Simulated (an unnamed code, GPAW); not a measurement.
**Cutoff, mesh and smearing for 2H-WSe2 under Zr2CO2 MXene, AC**

Wanted: a convergence study on the slab 2H-WSe2 under Zr2CO2 MXene, AC. Where a layer proves gapped, the work function hangs on where the smearing puts the Fermi level, and the band edges take its place.

Calculated with GPAW 26.7.0 and the unnamed code; unnamed-code plane waves; layer without images along its normal, relaxation of atoms and in-plane cell, with D3(BJ) dispersion; PAW set soft_1, in the first sound run; inputs show where later runs differ.

Most raw output is cut from this account.

## (1) Set-up

The cell holds 8 atoms: 2 Se, 1 W, 2 O, 2 Zr and 1 C. Its edges and angles: a = 3.304 Å, b = 3.304 Å, c = 27.693 Å, α = 90.0°, β = 90.0°, γ = 120.0°. Regions: layer 1: 2H-WSe2, 3 atoms (2 Se and 1 W); layer 2: Zr2CO2 MXene, 5 atoms (2 O, 2 Zr and 1 C). Vacuum lies along c.

## (2) Relaxing the atoms

The atoms are relaxed first, since the surface dipole, and with it the work function, follows the positions of the outer layers.

Contents of input.yaml:

```yaml
crystal:
  lattice:
    - [3.3045, 0.0, 0.0]
    - [-1.65225, 2.8617809468, 0.0]
    - [0.0, 0.0, 27.6932947311]
  atoms:
    - { symbol: Se, position: [0.3333333333, 0.6666666667, 0.2888785924] }
    - { symbol: W, position: [0.0, 0.0, 0.3564102452] }
    - { symbol: Se, position: [0.3333333333, 0.6666666667, 0.4239418981] }
    - { symbol: O, position: [0.0, 0.0, 0.5322713703] }
    - { symbol: Zr, position: [0.3333333333, 0.6666666667, 0.5748348007] }
    - { symbol: C, position: [0.6666666667, 0.3333333333, 0.6216963889] }
    - { symbol: Zr, position: [0.0, 0.0, 0.6685579771] }
    - { symbol: O, position: [0.3333333333, 0.6666666667, 0.7111214076] }
  periodic: [true, true, false]
kpoints:
  mp_grid: { grid: [12, 12, 1] }
hamiltonian:
  xc: pbe
  dispersion: d3bj
  pseudopotentials: { kind: paw, paw: { folder: soft_1 } }
scf:
  occupations: { method: fermi_dirac, width: 0.05 }
relax:
  f_tol: 0.01
  max_steps: 90
  cell: {}
```

Started as:

```sh
$ dft run input.yaml --threads 4 --pin off --max-ram 8192MiB --backend cpu --events-out ev --progress --plain --runs-dir out
```

Elapsed: 2.2 min, on 4 threads of Intel Xeon Platinum 8488C (Sapphire Rapids), shared host; peak memory 1.2 GiB.

The steps of the relaxation:

| step | energy less that of the first step (eV) | largest force component (eV/Å) | volume (Å³) |
| --- | --- | --- | --- |
| 1 | 0.0000 | 4.8112 | 446.23 |
| 2 | -1.3757 | 1.5969 | 441.19 |
| 3 | -1.4423 | 0.2871 | 451.73 |
| 4 | -1.5209 | 0.1757 | 443.03 |
| 5 | -1.5224 | 0.1502 | 442.28 |
| 6 | -1.5259 | 0.1060 | 442.74 |
| 7 | -1.5290 | 0.0486 | 442.73 |
| 8 | -1.5291 | 0.0244 | 442.76 |
| 9 | -1.5291 | 0.0342 | 442.73 |
| 10 | -1.5291 | 0.0086 | 442.75 |
| 11* | -1.5282 | 0.0087 | 442.75 |

Relaxation steps marked * repeat the geometry before them on a plane-wave basis chosen anew for their cell, so energy and pressure can jump there. Relaxation step 9 was tried and not accepted.

The run keeps the 6 symmetry operations that it works with, so distortions that break them were not tested.

| cell as run | before | after | change |
| --- | --- | --- | --- |
| a (Å) | 3.304 | 3.292 | -0.4 % |
| b (Å) | 3.304 | 3.292 | -0.4 % |

The atoms that moved most (Å, along periodic axes as changes of fractional coordinates times the final cell, across vacuum about the mean position):

| atom | dx | dy | dz | length |
| --- | --- | --- | --- | --- |
| Se1 | 0.000 | 0.000 | 0.574 | 0.574 |
| O8 | 0.000 | 0.000 | -0.392 | 0.392 |
| W2 | 0.000 | 0.000 | 0.386 | 0.386 |
| Zr5 | 0.000 | 0.000 | -0.328 | 0.328 |
| C6 | 0.000 | 0.000 | -0.233 | 0.233 |
| Se3 | 0.000 | 0.000 | 0.192 | 0.192 |
| Zr7 | 0.000 | 0.000 | -0.137 | 0.137 |
| O4 | 0.000 | 0.000 | -0.062 | 0.062 |

Final coordinates:

```cif
data_structure
_symmetry_space_group_name_H-M 'P 1'
_symmetry_Int_Tables_number 1
_cell_length_a 3.2916
_cell_length_b 3.2916
_cell_length_c 47.1866
_cell_angle_alpha 90.000
_cell_angle_beta 90.000
_cell_angle_gamma 120.000
_cell_volume 442.75
loop_
_atom_site_label
_atom_site_type_symbol
_atom_site_fract_x
_atom_site_fract_y
_atom_site_fract_z
_atom_site_occupancy
Se1 Se 0.33333 0.66667 0.18171 1
W2 W 0.00000 0.00000 0.21736 1
Se3 Se 0.33333 0.66667 0.25288 1
O4 O 0.00000 0.00000 0.31106 1
Zr5 Zr 0.33333 0.66667 0.33040 1
C6 C 0.66667 0.33333 0.35993 1
Zr7 Zr 0.00000 0.00000 0.38946 1
O8 O 0.33333 0.66667 0.40905 1
```

Numbers from this step:

```
free energy         : -31087.8425 eV
gap by band count   : 0.9277 eV
symmetry operations : 6
```

The relaxation lowered the energy of the cell by 1.53 eV.

## (3) Plane waves, PBE

The work function is the vacuum plateau of the electrostatic potential less the Fermi level; a dipole layer lets the two faces have plateaus of their own.

This step: GPAW, PAW setups; slab in vacuum (GPAW 26.7.0).

The cell differs from the one that the last finished run ended in (c 47.187 → 26.727 Å).

Contents of run.py:

```python
import json
import numpy as np
from ase import Atoms
from gpaw import GPAW, PW

slab = Atoms(
    ['Se', 'W', 'Se', 'O', 'Zr', 'C', 'Zr', 'O'],
    positions=[
        [-0.00000, 1.90039, 8.00000],
        [0.00000, -0.00000, 9.68208],
        [-0.00000, 1.90039, 11.35816],
        [-0.00000, -0.00000, 14.10371],
        [-0.00000, 1.90039, 15.01625],
        [1.64578, 0.95019, 16.40931],
        [-0.00000, -0.00000, 17.80291],
        [-0.00000, 1.90039, 18.72715]],
    cell=[[3.29157, 0.0, -0.0], [-1.64578, 2.85058, 0.0], [-0.0, -0.0, 26.7272]],
    pbc=[True, True, False])

slab.calc = GPAW(mode=PW(500), xc='PBE', kpts={'size': (12, 12, 1), 'gamma': True},
                 occupations={'name': 'fermi-dirac', 'width': 0.05}, nbands='160%',
                 convergence={'density': 1e-05}, maxiter=200,
                 poissonsolver={'dipolelayer': 'xy'},
                 symmetry={'tolerance': 1e-3}, txt='slab.txt')
result = {}
energy = slab.get_potential_energy()
fermi = slab.calc.get_fermi_level()
v = slab.calc.get_electrostatic_potential().mean((0, 1)) - fermi
n = slab.calc.get_pseudo_density().mean((0, 1))
L = slab.cell[2, 2]
z = np.arange(len(v)) * L / len(v)
low, high = slab.positions[:, 2].min(), slab.positions[:, 2].max()
below, above = np.interp([low - 5.8, high + 5.8], z, v)
slopes = [np.interp(x, z, np.gradient(v, z)) for x in (low - 5.8, high + 5.8)]
eps = np.array([[slab.calc.get_eigenvalues(k, s) for k in range(len(slab.calc.get_ibz_k_points()))]
                for s in range(slab.calc.get_number_of_spins())]) - fermi
top, bottom = eps[eps < 0].max(), eps[eps > 0].min()
dipole = slab.get_dipole_moment()[2]
print(f'energy {energy:.4f} eV, Fermi level {fermi:.4f} eV, dipole {dipole:.5f} e A')
print(f'potential 5.8 A off the faces, from the Fermi level: lower {below:.4f} eV, upper {above:.4f} eV')
print(f'slope of the potential there: lower {slopes[0]:.5f}, upper {slopes[1]:.5f} eV/A')
print(f'nearest levels on the mesh: {top:.4f} and {bottom:.4f} eV')
print('magnetic moment', round(slab.get_magnetic_moment(), 3))
result.update(energy=energy, fermi=fermi, dipole=dipole, below=below, above=above, slopes=slopes, edges=[top, bottom],
              z=z.tolist(), v=v.tolist(), n=n.tolist(), positions=slab.positions.tolist(),
              forces=slab.get_forces(apply_constraint=False).tolist(), moments=slab.get_magnetic_moments().tolist())
json.dump(result, open('result.json', 'w'))
```

Started as:

```sh
$ OMP_NUM_THREADS=1 OPENBLAS_NUM_THREADS=1 python run.py
```

This step gave:

```yaml
dipole_along_the_normal: -0.01515 e·Å
levels_nearest_the_fermi_level_on_the_mesh: -0.4516, 0.4768 eV from the Fermi level
upper_work_function: 4.909 eV
lower_work_function: 4.638 eV
upper_ionisation_energy: 5.361 eV
```

The electrostatic potential energy of an electron (without an applied field's), less the Fermi level, planar mean oscillates, so the rows of the table below give means over windows of 1 Å about each position, cut where the curve ends. Its maxima inside the range that stand out by 2 % of the span (Å: eV): 8.8: -5.86, 10.6: -5.95, 13.0: 3.88, 15.9: -5.08, 16.9: -5.08. Its minima: 8.0: -21.1, 9.6: -22.1, 11.4: -21.1, 15.0: -21.9, 16.4: -9.55, 17.9: -21.8.

Electrostatic potential energy of an electron (without an applied field's), less the Fermi level, planar mean against z; means over each step:

| z (Å) | electrostatic potential energy of an electron (without an applied field's), less the Fermi level, planar mean (eV) |
| --- | --- |
| 0 | 4.69 |
| 1 | 4.64 |
| 2 | 4.64 |
| 3 | 4.64 |
| 4 | 4.63 |
| 5 | 4.62 |
| 6 | 4.44 |
| 7 | 0.814 |
| 8 | -15.3 |
| 9 | -10.3 |
| 10 | -15.7 |
| 11 | -13.2 |
| 12 | -5.05 |
| 13 | 3.35 |
| 14 | -8.09 |
| 15 | -18.2 |
| 16 | -7.51 |
| 17 | -8.43 |
| 18 | -18.0 |
| 19 | -5.20 |
| 20 | 4.43 |
| 21 | 4.89 |
| 22 | 4.91 |
| 23 | 4.91 |
| 24 | 4.91 |
| 25 | 4.91 |
| 26 | 4.90 |

The pseudo valence density, planar mean oscillates, so the rows of the table below give means over windows of 1 Å about each position, cut where the curve ends. Its maxima inside the range that stand out by 2 % of the span (Å: e/Å³): 7.6: 0.386, 9.7: 1.40, 10.9: 0.481, 11.8: 0.373, 14.1: 0.893, 15.1: 1.15, 16.4: 0.471, 17.8: 1.16, 18.7: 0.886. Its minima: 8.0: 0.221, 10.5: 0.453, 11.5: 0.239, 13.0: 0.0550, 14.5: 0.848, 15.8: 0.425, 17.0: 0.425, 18.3: 0.833.

Pseudo valence density, planar mean against z; means over each step:

| z (Å) | pseudo valence density, planar mean (e/Å³) |
| --- | --- |
| 4 | 2.9e-5 |
| 5 | 5.0e-4 |
| 6 | 0.00988 |
| 7 | 0.158 |
| 8 | 0.346 |
| 9 | 0.636 |
| 10 | 0.939 |
| 11 | 0.391 |
| 12 | 0.260 |
| 13 | 0.0944 |
| 14 | 0.683 |
| 15 | 0.960 |
| 16 | 0.467 |
| 17 | 0.512 |
| 18 | 0.979 |
| 19 | 0.564 |
| 20 | 0.0336 |
| 21 | 0.00106 |
| 22 | 4.0e-5 |

Force by atom:

| atom | x (eV/Å) | y (eV/Å) | z (eV/Å) | size |
| --- | --- | --- | --- | --- |
| Se1 | 0.000 | 0.000 | -0.136 | 0.136 |
| W2 | 0.000 | 0.000 | -0.073 | 0.073 |
| Se3 | 0.000 | 0.000 | -0.002 | 0.002 |
| O4 | 0.000 | 0.000 | 0.140 | 0.140 |
| Zr5 | 0.000 | 0.000 | -0.018 | 0.018 |
| C6 | 0.000 | 0.000 | 0.022 | 0.022 |
| Zr7 | 0.000 | 0.000 | 0.161 | 0.161 |
| O8 | 0.000 | 0.000 | -0.091 | 0.091 |

The layer is gapped, so the Fermi level lies somewhere inside the gap, set by smearing and numerics, and these work functions are no property of the material; the band edges below the vacuum level are. The potential is flat to 0.002 eV/Å where it is read, so the vacuum is wide enough. The geometry is the other program's minimum (found with a dispersion term); here the largest force on a free atom is 0.16 eV/Å.

## (4) Cutoff 200

The cutoff limits how sharply the smooth valence waves can vary, which tells mostly near the atoms.

Edit run.py of step 3 so:

```diff
@@ -19,3 +19,3 @@
 
-slab.calc = GPAW(mode=PW(500), xc='PBE', kpts={'size': (12, 12, 1), 'gamma': True},
+slab.calc = GPAW(mode=PW(200), xc='PBE', kpts={'size': (12, 12, 1), 'gamma': True},
                  occupations={'name': 'fermi-dirac', 'width': 0.05}, nbands='160%',
```

The run finished. A setting was moved off its sound value on purpose, so it serves as a test and not as the result.

The fault put into the input: a cutoff under that of the base run: the energy of the cell lies 49 eV from the base value, and the gap on the mesh is 0.844 eV against 0.928, and the vacuum potential tilts (ecut = 200).

The two runs compared:

| quantity | this run | sound run | difference |
| --- | --- | --- | --- |
| dipole along the normal (e·Å) | -0.010892 | -0.015150 | 0.00426 |

## (5) Cutoff 300

Edit run.py of step 4 so:

```diff
@@ -19,3 +19,3 @@
 
-slab.calc = GPAW(mode=PW(200), xc='PBE', kpts={'size': (12, 12, 1), 'gamma': True},
+slab.calc = GPAW(mode=PW(300), xc='PBE', kpts={'size': (12, 12, 1), 'gamma': True},
                  occupations={'name': 'fermi-dirac', 'width': 0.05}, nbands='160%',
```

The run finished. A setting was moved off its sound value on purpose, so it serves as a test and not as the result.

The fault put into the input: a cutoff under that of the base run: the energy of the cell lies 14 eV from the base value, and the gap on the mesh is 0.970 eV against 0.928 (ecut = 300).

The two runs compared:

| quantity | this run | sound run | difference |
| --- | --- | --- | --- |
| dipole along the normal (e·Å) | -0.013882 | -0.015150 | 0.00127 |
| upper work function (eV) | 4.8549 | 4.9091 | -0.0541 |
| lower work function (eV) | 4.5548 | 4.6378 | -0.0831 |
| upper ionisation energy (eV) | 5.3183 | 5.3607 | -0.0424 |

The two runs differ clearly in the lower work function: 4.55 eV against 4.64 eV.

## (6) Cutoff 700: ecut = 700

Edit run.py of step 5 so:

```diff
@@ -19,3 +19,3 @@
 
-slab.calc = GPAW(mode=PW(300), xc='PBE', kpts={'size': (12, 12, 1), 'gamma': True},
+slab.calc = GPAW(mode=PW(700), xc='PBE', kpts={'size': (12, 12, 1), 'gamma': True},
                  occupations={'name': 'fermi-dirac', 'width': 0.05}, nbands='160%',
```

This step gave:

```
dipole along the normal                    : -0.01456 e·Å
levels nearest the Fermi level on the mesh : -0.4476, 0.4762 eV from the Fermi level
upper work function                        : 4.914 eV
lower work function                        : 4.636 eV
upper ionisation energy                    : 5.362 eV
```

The electrostatic potential energy of an electron (without an applied field's), less the Fermi level, planar mean by z:

z (Å), electrostatic potential energy of an electron (without an applied field's), less the Fermi level, planar mean (eV) and a bar from the least value:
```
      0.0        4.8 ##############################
      0.5        4.6 ##############################
      1.0        4.6 ##############################
      1.5        4.6 ##############################
      2.0        4.6 ##############################
      2.5        4.6 ##############################
      3.0        4.6 ##############################
      3.5        4.6 ##############################
      4.0        4.6 ##############################
      4.5        4.6 ##############################
      5.0        4.6 ##############################
      5.5        4.6 ##############################
      6.0        4.5 ##############################
      6.5        4.0 #############################
      7.0        1.8 ###########################
      7.5       -6.7 #################
      8.0      -20.9 #
      8.5       -9.1 ##############
      9.0       -7.8 ################
      9.5      -20.2 ##
     10.0      -16.9 ######
     10.5       -6.3 #################
     11.0      -12.8 ##########
     11.5      -18.7 ####
     12.0       -3.1 #####################
     12.5        2.8 ############################
     13.0        3.8 #############################
     13.5        1.6 ##########################
     14.0      -10.3 #############
     14.5      -14.1 #########
     15.0      -21.8 
     15.5      -11.8 ###########
     16.0       -5.2 ###################
     16.5       -9.0 ##############
     17.0       -5.7 ##################
     17.5      -16.9 ######
     18.0      -20.0 ##
     18.5      -12.9 ##########
     19.0       -4.8 ###################
     19.5        3.2 ############################
     20.0        4.6 ##############################
     20.5        4.9 ##############################
     21.0        4.9 ##############################
     21.5        4.9 ##############################
     22.0        4.9 ##############################
     22.5        4.9 ##############################
     23.0        4.9 ##############################
     23.5        4.9 ##############################
     24.0        4.9 ##############################
     24.5        4.9 ##############################
     25.0        4.9 ##############################
     25.5        4.9 ##############################
     26.0        4.9 ##############################
     26.5        4.9 ##############################
```

Table of pseudo valence density, planar mean by z:

| z (Å) | pseudo valence density, planar mean (e/Å³) |
| --- | --- |
| 4.5 | 8.3e-5 |
| 5.0 | 3.5e-4 |
| 5.5 | 0.00153 |
| 6.0 | 0.00679 |
| 6.5 | 0.0308 |
| 7.0 | 0.130 |
| 7.5 | 0.361 |
| 8.0 | 0.236 |
| 8.5 | 0.474 |
| 9.0 | 0.500 |
| 9.5 | 1.22 |
| 10.0 | 0.961 |
| 10.5 | 0.453 |
| 11.0 | 0.458 |
| 11.5 | 0.269 |
| 12.0 | 0.298 |
| 12.5 | 0.0962 |
| 13.0 | 0.0579 |
| 13.5 | 0.228 |
| 14.0 | 0.813 |
| 14.5 | 0.852 |
| 15.0 | 1.16 |
| 15.5 | 0.592 |
| 16.0 | 0.440 |
| 16.5 | 0.469 |
| 17.0 | 0.428 |
| 17.5 | 0.825 |
| 18.0 | 1.07 |
| 18.5 | 0.861 |
| 19.0 | 0.601 |
| 19.5 | 0.123 |
| 20.0 | 0.0199 |
| 20.5 | 0.00345 |
| 21.0 | 6.3e-4 |
| 21.5 | 1.2e-4 |

Force by atom:

| atom | x (eV/Å) | y (eV/Å) | z (eV/Å) | size |
| --- | --- | --- | --- | --- |
| Se1 | 0.000 | 0.000 | -0.135 | 0.135 |
| W2 | 0.000 | 0.000 | -0.073 | 0.073 |
| Se3 | 0.000 | 0.000 | -0.004 | 0.004 |
| O4 | 0.000 | 0.000 | 0.111 | 0.111 |
| Zr5 | 0.000 | 0.000 | -0.016 | 0.016 |
| C6 | 0.000 | 0.000 | 0.020 | 0.020 |
| Zr7 | 0.000 | 0.000 | 0.161 | 0.161 |
| O8 | 0.000 | 0.000 | -0.059 | 0.059 |

The highest filled level lies 0.448 eV under the Fermi level, so the ionisation energy from the upper face is 4.914 + 0.448 = 5.362 eV, against 5.361 eV in the base run.

## (7) K mesh 4×4

The mesh in the plane samples the bands: a metal's Fermi level needs it dense, and band edges must lie on it.

Edit run.py of step 6 so:

```diff
@@ -19,3 +19,3 @@
 
-slab.calc = GPAW(mode=PW(700), xc='PBE', kpts={'size': (12, 12, 1), 'gamma': True},
+slab.calc = GPAW(mode=PW(500), xc='PBE', kpts={'size': (4, 4, 1), 'gamma': True},
                  occupations={'name': 'fermi-dirac', 'width': 0.05}, nbands='160%',
```

The run finished with changed settings (kpts = [4, 4]); it serves as a test.

The two runs compared:

| quantity | this run | sound run | difference |
| --- | --- | --- | --- |
| dipole along the normal (e·Å) | -0.015572 | -0.015150 | -4.2e-4 |
| upper work function (eV) | 4.8733 | 4.9091 | -0.0358 |
| lower work function (eV) | 4.5937 | 4.6378 | -0.0441 |
| upper ionisation energy (eV) | 5.3232 | 5.3607 | -0.0375 |

One result that differs is the lower work function, 4.59 eV against 4.64 eV.

## (8) K mesh 7×7

Edit run.py of step 7 so:

```diff
@@ -19,3 +19,3 @@
 
-slab.calc = GPAW(mode=PW(500), xc='PBE', kpts={'size': (4, 4, 1), 'gamma': True},
+slab.calc = GPAW(mode=PW(500), xc='PBE', kpts={'size': (7, 7, 1), 'gamma': True},
                  occupations={'name': 'fermi-dirac', 'width': 0.05}, nbands='160%',
```

The run finished with changed settings (kpts = [7, 7]); it serves as a test.

Side by side:

| quantity | this run | sound run | difference |
| --- | --- | --- | --- |
| dipole along the normal (e·Å) | -0.015173 | -0.015150 | -2.3e-5 |
| upper work function (eV) | 4.9150 | 4.9091 | 0.00595 |
| lower work function (eV) | 4.6433 | 4.6378 | 0.00550 |
| upper ionisation energy (eV) | 5.3847 | 5.3607 | 0.0240 |

## (9) K mesh 18×18: kpts = [18, 18]

Edit run.py of step 8 so:

```diff
@@ -19,3 +19,3 @@
 
-slab.calc = GPAW(mode=PW(500), xc='PBE', kpts={'size': (7, 7, 1), 'gamma': True},
+slab.calc = GPAW(mode=PW(500), xc='PBE', kpts={'size': (18, 18, 1), 'gamma': True},
                  occupations={'name': 'fermi-dirac', 'width': 0.05}, nbands='160%',
```

Numbers from this step:

* dipole along the normal: -0.01516 e·Å
* levels nearest the Fermi level on the mesh: -0.4475, 0.4811 eV from the Fermi level
* lower work function: 4.642 eV
* upper ionisation energy: 5.361 eV

The highest filled level lies 0.448 eV under the Fermi level, so the ionisation energy from the upper face is 4.914 + 0.448 = 5.361 eV, against 5.361 eV in the base run.

(Continued in part 2 of 2.)

[Logs are printed without paths, hosts, clocks, repeated set-up lines and the standing remarks that a program may print on its own settings, such as how far it seeks lower states.]

[Hosts, paths, dates, database ids (printed as entryN), source tags and the programs' standing remarks are cut or masked in the printed files.]
